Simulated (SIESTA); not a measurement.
SIESTA 5.4.2, DFT, PBE, numerical atomic orbitals DZP, PseudoDojo PBE standard norm-conserving (rewritten from UPF to PSML): LiBi3(BrO2)2, atoms displaced (from the phase in space group 63, mp-768150) (Li2O8Br4Bi6), 20 atoms. Basis and mesh were picked for this test and aren't claimed converged.

- cell = 7.05, 7.05, 11.08 Å; 90, 90, 133.6°
- distance to the nearest atom = 1.99 to 3.42 Å
- task = md
- k mesh = 4×4×2
- PAO.BasisSize = DZP
- PAO.EnergyShift = 0.01 Ry
- MeshCutoff = 300 Ry
- ElectronicTemperature = 300 K
- MaxSCFIterations = 200
- SCF.Mixer.Method = Pulay
- SCF.Mixer.History = 6
- SCF.DM.Tolerance = 0.0001
- PAO.Polarization.NonPerturbative = true
- Diag.ParallelOverK = true
- MD.TypeOfRun = Verlet
- MD.InitialTimeStep = 1
- MD.FinalTimeStep = 6
- MD.LengthTimeStep = 1 fs
- MD.InitialTemperature = 0 K
- SolutionMethod = diagon (default)
- Diag.Algorithm = Divide-and-Conquer (default)
- SCF.Mix = Hamiltonian (default)
- SCF.H.Tolerance = 0.001 eV (default)
- SCF.Mixer.Variant = stable (default)
- k-points = 23
- basis orbitals = 276
- electrons = 172
- real-space mesh = 72×72×150

One run each.

All on 2 ranks. Base settings, kept where nothing else is said: SCF.Mixer.Weight = 0.25, DM.History.Depth = 1 (default), DM.AllowReuse = true (default). The settings tried:
- DM.History.Depth = 4
- the base settings
- DM.AllowReuse = false
- SCF.Mixer.Weight = 0.4
- DM.History.Depth = 3
- DM.History.Depth = 0
- DM.History.Depth = 2

Q: Which settings need the fewest SCF iterations (all steps, the first included), which the most, and do any fail to converge?

A: Fewest SCF iterations (all steps, the first included): DM.History.Depth = 2 (28); DM.History.Depth = 3 (28); DM.History.Depth = 4 (28). Most among those that reach the base run's result: DM.AllowReuse = false (72). All converged.

```json
[
 {"setting": "DM.History.Depth = 2", "SCF iterations (all steps, the first included)": "28", "end": "converged"},
 {"setting": "DM.History.Depth = 3", "SCF iterations (all steps, the first included)": "28", "end": "converged"},
 {"setting": "DM.History.Depth = 4", "SCF iterations (all steps, the first included)": "28", "end": "converged"},
 {"setting": "the base settings", "SCF iterations (all steps, the first included)": "35", "end": "converged"},
 {"setting": "DM.History.Depth = 0", "SCF iterations (all steps, the first included)": "35", "end": "converged"},
 {"setting": "SCF.Mixer.Weight = 0.4", "SCF iterations (all steps, the first included)": "36", "end": "converged"},
 {"setting": "DM.AllowReuse = false", "SCF iterations (all steps, the first included)": "72", "end": "converged"}
]
```
